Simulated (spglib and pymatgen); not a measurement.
## TaCr2: one structure

The cell below is in an arbitrary setting: basis, origin, orientation and order of atoms are not standard.

```
TaCr2
1.0
    6.91786    -2.11006    -3.43291
   -1.79088     1.22121    -4.35953
    9.26187     1.20676    -0.74805
Cr Ta
8 4
Direct
  0.42898   0.40131   0.91750
  0.09883   0.06161   0.74764
  0.60839   0.06161   0.23808
  0.93854   0.40131   0.40793
  0.09883   0.57117   0.74764
  0.93854   0.89175   0.40793
  0.51868   0.23146   0.57779
  0.01868   0.23146   0.57779
  0.41159   0.56479   0.24446
  0.24492   0.89813   0.91112
  0.62578   0.89813   0.91112
  0.79245   0.56479   0.24446
```

### Question
Reduce this cell to its standard setting and name the space group.

### Answer
Hexagonal, point group 6/mmm, Pearson symbol hP12; the primitive cell holds 12 atoms. Sites, in one of the equivalent choices of origin:

Space group P6₃/mmc (No. 194); a = b = 4.8687 Å, c = 8.0059 Å, α = β = 90.00°, γ = 120.00°

| atom | site | symmetry | x | y | z |
|---|---|---|---|---|---|
| Ta | 4f | 3m. | 0.3333 | 0.6667 | 0.0596 |
| Cr | 6h | mm2 | 0.3397 | 0.1699 | 0.2500 |
| Cr | 2a | -3m. | 0.0000 | 0.0000 | 0.0000 |

Structure: Materials Project mp-570963, relaxed with DFT. By spglib and pymatgen, symprec 0.01 Å.
